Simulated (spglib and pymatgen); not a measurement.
A powder of Tm(FeGe)$_{2}$ is tetragonal.

Simulated powder pattern, Ag Kα, λ = 0.560885 Å (kinematic, ideal powder, no thermal factors, no anomalous dispersion; the 18 strongest lines at most, above 1 %, up to 2θ = 30°):

| 2θ (°) | I/Imax (%) |
|---|---|
| 5.93 | 7.8 |
| 8.82 | 8.1 |
| 11.75 | 28 |
| 11.87 | 7.1 |
| 12.18 | 79 |
| 13.17 | 100 |
| 16.65 | 53 |
| 17.04 | 50 |
| 20.68 | 38 |
| 21.42 | 13 |
| 23.64 | 19 |
| 23.87 | 7.9 |
| 23.91 | 37 |
| 26.47 | 6.4 |
| 26.67 | 8.7 |
| 27.15 | 23 |
| 29.25 | 16 |
| 29.28 | 9.5 |

Problem. What lattice and cell parameters give these lines?

Solution. Centring I, a = 3.873 Å, b = 3.873 Å, c = 10.847 Å, α = 90.00°, β = 90.00°, γ = 90.00°. Lines: 5.93° (002), 8.82° (101), 11.75° (110), 11.87° (004), 12.18° (103), 13.17° (112), 16.65° (200), 17.04° (105), 20.68° (213), 21.42° (116), 23.64° (220), 23.87° (008), 23.91° (215), 26.47° (310), 26.67° (303), 27.15° (312), 29.25° (208), 29.28° (305). The structure behind the pattern has space group I4/mmm (No. 139); the lines alone need not fix it.

Structure: Materials Project mp-4660, relaxed with DFT. By spglib and pymatgen, symprec 0.01 Å.
